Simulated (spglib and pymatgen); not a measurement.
**SrGe₃Pt: a form to analyse**

An unreduced description of a crystal follows.

```
CELL_PARAMETERS angstrom
     -2.25660    -2.25660     5.06081
      2.25660     2.25660     5.06081
      0.00000     4.51319     0.00000
ATOMIC_POSITIONS crystal
  Ge 0.38496 0.11699 0.08195
  Ge 0.03088 0.76291 0.58195
  Ge 0.88496 0.61699 0.08195
  Pt 0.27590 0.00793 0.58195
  Sr 0.62979 0.36182 0.58195
```

**Question.** What is the symmetry of this crystal? Give space group, standard cell and sites.

**Answer.** Tetragonal, point group 4mm, Pearson symbol tI10; the primitive cell holds 5 atoms. Sites, in one of the equivalent choices of origin:

Space group I4mm (No. 107); a = b = 4.513 Å, c = 10.122 Å, α = β = γ = 90.00°

```json
[
 {"atom": "Sr", "site": "2a", "symmetry": "4mm", "x": "0.0000", "y": "0.0000", "z": "0.0005"},
 {"atom": "Ge", "site": "4b", "symmetry": "2mm.", "x": "0.0000", "y": "0.5000", "z": "0.2557"},
 {"atom": "Ge", "site": "2a", "symmetry": "4mm", "x": "0.0000", "y": "0.0000", "z": "0.4016"},
 {"atom": "Pt", "site": "2a", "symmetry": "4mm", "x": "0.0000", "y": "0.0000", "z": "0.6466"}
]
```

The structure is the DFT-relaxed one (GGA, GGA+U or r2SCAN) of Materials Project entry mp-1068239. By spglib and pymatgen, symprec 0.01 Å.
